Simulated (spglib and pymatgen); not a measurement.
```cif
data_Nb4Ni6Si2
_chemical_formula_sum 'Nb4 Si2 Ni6'
_space_group_name_H-M_alt 'P63/mmc'
_space_group_IT_number 194
_space_group_name_Hall '-P 6c 2c'
_cell_length_a 4.87180
_cell_length_b 4.87180
_cell_length_c 7.70530
_cell_angle_alpha 90.000
_cell_angle_beta 90.000
_cell_angle_gamma 120.000
loop_
_atom_site_label
_atom_site_type_symbol
_atom_site_symmetry_multiplicity
_atom_site_Wyckoff_symbol
_atom_site_fract_x
_atom_site_fract_y
_atom_site_fract_z
_atom_site_occupancy
Nb1 Nb 4 f 0.33333 0.66667 0.06007 1
Si1 Si 2 a 0.00000 0.00000 0.00000 1
Ni1 Ni 6 h 0.33775 0.16887 0.25000 1
```

Task: What layers does a cut along (100) meet, and what is the surface unit cell?

Result: Surface mesh 4.872 Å × 7.705 Å, angle 90.0°, area 37.54 Å². The stacking repeats (up to a lateral shift) every 4.219 Å. Layers (atoms within 0.1 Å grouped), per mesh:

```csv
layer,height (Å),atoms,gap to next (Å)
1,0.01,Ni Nb2,0.70
2,0.71,Ni2,0.71
3,1.43,Si2,0.71
4,2.14,Ni2,0.70
5,2.84,Nb2 Ni,1.39
```

Structure: Materials Project mp-1220732, relaxed with DFT. Analysis: spglib and pymatgen, 0.01 Å.
